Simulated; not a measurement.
Quick settings and what they miss: MgCl2 (P-4m2, 3 atoms in the cell)

Self-consistent single point.

```
CELL_PARAMETERS angstrom
      3.88313     0.00000     0.00000
      0.00000     3.88313     0.00000
      0.00000     0.00000     5.59184
ATOMIC_POSITIONS crystal
  Mg 0.50000 0.50000 0.00000
  Cl 0.00000 0.50000 0.23497
  Cl 0.50000 0.00000 0.76503
```

Method of the run: PBEsol, default PAW files made with PBE (plane waves).

Base settings: basis.ecutwfc = 420 eV; kpoints.mp_grid.grid = 5 5 3; hamiltonian.xc = pbesol; hamiltonian.pseudopotentials = {kind: paw} (the program's default PAW files); scf.occupations.method = fermi_dirac; scf.occupations.width = 0.02 eV.

Tight run (finer mesh or higher cutoff; not a proven limit): basis.ecutwfc: 420 eV → 590 eV; kpoints.mp_grid.grid: 5 5 3 → 7 7 5; scf.convergence.dr2_threshold: default (1e-07 eV) → 1e-09 eV. It gave top of the valence band (on the code's own zero) -0.03 eV; gap on the k-point mesh 4.92 eV; pressure 0.30 GPa; largest force (vector length) 0.112 eV/Å.

Quick runs, as changes from the base:
- A: the base itself
- B: basis.ecutwfc: 420 eV → 335 eV; kpoints.mp_grid.grid: 5 5 3 → 2 2 2; hamiltonian.xc: pbesol → lda [LDA (PW92)]
- C: basis.ecutwfc: 420 eV → 210 eV; kpoints.mp_grid.grid: 5 5 3 → 2 2 2; hamiltonian.xc: pbesol → lda; kpoints.mp_grid.shift: default → 0.5 0.5 0.5 [LDA (PW92)]
- D: basis.ecutwfc: 420 eV → 250 eV; kpoints.mp_grid.grid: 5 5 3 → 1 1 1; kpoints.mp_grid.shift: default → 0.5 0.5 0.5; scf.convergence.dr2_threshold: default (1e-07 eV) → 0.0001 eV
- E: basis.ecutwfc: 420 eV → 210 eV; kpoints.mp_grid.grid: 5 5 3 → 4 4 4; kpoints.mp_grid.shift: default → 0.5 0.5 0.5
- F: kpoints.mp_grid.grid: 5 5 3 → 2 2 2; hamiltonian.xc: pbesol → b3lyp [B3LYP]
- G: kpoints.mp_grid.grid: 5 5 3 → 3 3 3; hamiltonian.xc: pbesol → hse06 [HSE06]

Dashes: energy of B, C, F, G, another energy zero; count of F, G, another kind of functional, whose work the count does not hold.

Gaps are read on each run's own mesh, which may miss the band edges.

† marks runs with another functional, U, potentials or spin treatment: their distance from the tight run is not a convergence error alone.

The count of work is k-points × plane waves × bands × iterations; it is no time. 

Pressures in the table are the program's without its Pulay estimate, at a fixed set of plane waves; the tight run's value above holds the estimate.

The starting cell comes from a database of computed structures (which also holds hypothetical and non-ambient phases and stackings), without a prior relaxation at this level. Its lattice was rescaled by a random factor within 2.5 % of one.

```
run  energy less tight (meV/atom)  pressure less tight (GPa)  largest miss in a force vector (eV/Å)  gap on the mesh less tight (eV)  count of work / tight
---  ----------------------------  -------------------------  -------------------------------------  -------------------------------  ---------------------
A                             0.3                       0.00                                  0.000                            0.003                   0.21
B†                              –                      -0.97                                  0.232                           -0.303                  0.072
C†                              –                     -21.01                                  0.018                            2.267                 0.0071
D                          -807.6                     -11.36                                  0.161                            3.536                 0.0078
E                           568.5                     -17.83                                  0.033                            0.866                  0.042
F†                              –                       1.72                                  0.071                            1.826                      –
G†                              –                       0.38                                  0.048                            1.554                      –
```

Among the runs at the tight run's level, the energy misses run from 0.3 to 807.6 meV/atom.

Left out of this page: 1 run of the series outside the window shown, repeating another row's setting, or not comparable.

Keys are those of the program.
